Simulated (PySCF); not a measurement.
Gas-phase reaction: InH2Cl + Cl → InCl2 + 2 H

Energies from PySCF, thermal terms from the rigid-rotor harmonic-oscillator model, ideal gas at 1 bar. † marks an energy on the PBE0/def2-TZVP geometry and frequencies; other levels use their own. CCSD(T) freezes the core. Open shells (unrestricted): Cl (multiplicity 2), InCl2 (multiplicity 2), H (multiplicity 2); the rest are closed-shell singlets. Spin-orbit splitting is ignored; it lowers the true energy and changes the entropy of Cl. In: scalar-relativistic def2 core potential, no spin-orbit coupling. InH2Cl, InCl2: computed as isolated molecules; such fragments, hydroxides, amides, oligomers or adducts are transient or little studied in the gas. CCSD(T) isn't extrapolated to the basis-set limit.

| level | ΔH°(298 K), kJ |
|---|---|
| BLYP/def2-TZVP† | 173 |
| CCSD(T)/def2-SVP† | ? |
| HF/def2-TZVP† | ? |
| M06-2X/def2-TZVP† | 155 |
| PBE/def2-TZVP† | 150 |
| PBE0/def2-SVP† | ? |
| PBE0/def2-TZVP | ? |
| ωB97X-V/def2-TZVP† | 192 |

Task: Some entries are withheld; supply them.

Result: 
- CCSD(T)/def2-SVP†, ΔH°(298 K), kJ: 191
- HF/def2-TZVP†, ΔH°(298 K), kJ: 130
- PBE0/def2-SVP†, ΔH°(298 K), kJ: 161
- PBE0/def2-TZVP, ΔH°(298 K), kJ: 164
